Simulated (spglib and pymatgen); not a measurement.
Cr(B3H8)2: triclinic, a = 4.4752 Å, b = 5.8843 Å, c = 8.9892 Å, α = 105.93°, β = 92.45°, γ = 111.62°.

**Question.** Give the spacings of the planes (-1 -1 2) and (-2 -1 3) and the angle between them.

**Answer.** d(-1 -1 2) = 2.655 Å, d(-2 -1 3) = 1.634 Å, angle between normals 10.9°; both lie in the zone [-1 -1 -1].

**Question.** Give the spacings of the planes (203) and (3 -1 2) and the angle between them.

**Answer.** d(203) = 1.550 Å, d(3 -1 2) = 1.359 Å, angle between normals 22.1°; both lie in the zone [3 5 -2].

**Question.** Give the spacings of the planes (131) and (133) and the angle between them.

**Answer.** d(131) = 1.326 Å, d(133) = 1.131 Å, angle between normals 13.7°; both lie in the zone [3 -1 0].

Structure: Materials Project mp-567148, relaxed with DFT. Analysis: spglib and pymatgen, 0.01 Å.
